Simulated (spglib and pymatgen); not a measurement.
Space group Cmcm (No. 63); a = 3.151 Å, b = 8.428 Å, c = 10.739 Å, α = β = γ = 90.00°

```csv
atom,site,symmetry,x,y,z
Co,4b,2/m..,0.0000,0.5000,0.0000
B,8f,m..,0.0000,0.0857,0.6028
B,4c,m2m,0.0000,0.2063,0.7500
Mo,8f,m..,0.0000,0.2121,0.1071
Mo,4c,m2m,0.0000,0.4994,0.2500
```

Generate every atomic position in the conventional cell.

28 atoms, in fractional coordinates:

| atom | x | y | z |
|---|---|---|---|
| Co | 0.0000 | 0.5000 | 0.0000 |
| Co | 0.0000 | 0.5000 | 0.5000 |
| Co | 0.5000 | 0.0000 | 0.0000 |
| Co | 0.5000 | 0.0000 | 0.5000 |
| B | 0.0000 | 0.0857 | 0.6028 |
| B | 0.0000 | 0.0857 | 0.8972 |
| B | 0.0000 | 0.9143 | 0.1028 |
| B | 0.0000 | 0.9143 | 0.3972 |
| B | 0.5000 | 0.4143 | 0.1028 |
| B | 0.5000 | 0.4143 | 0.3972 |
| B | 0.5000 | 0.5857 | 0.6028 |
| B | 0.5000 | 0.5857 | 0.8972 |
| B | 0.0000 | 0.2063 | 0.7500 |
| B | 0.0000 | 0.7937 | 0.2500 |
| B | 0.5000 | 0.2937 | 0.2500 |
| B | 0.5000 | 0.7063 | 0.7500 |
| Mo | 0.0000 | 0.2121 | 0.1071 |
| Mo | 0.0000 | 0.2121 | 0.3929 |
| Mo | 0.0000 | 0.7879 | 0.6071 |
| Mo | 0.0000 | 0.7879 | 0.8929 |
| Mo | 0.5000 | 0.2879 | 0.6071 |
| Mo | 0.5000 | 0.2879 | 0.8929 |
| Mo | 0.5000 | 0.7121 | 0.1071 |
| Mo | 0.5000 | 0.7121 | 0.3929 |
| Mo | 0.0000 | 0.4994 | 0.2500 |
| Mo | 0.0000 | 0.5006 | 0.7500 |
| Mo | 0.5000 | 0.0006 | 0.7500 |
| Mo | 0.5000 | 0.9994 | 0.2500 |

Coordinates from mp-1104546 of the Materials Project (computed, not measured). By spglib and pymatgen, symprec 0.01 Å.
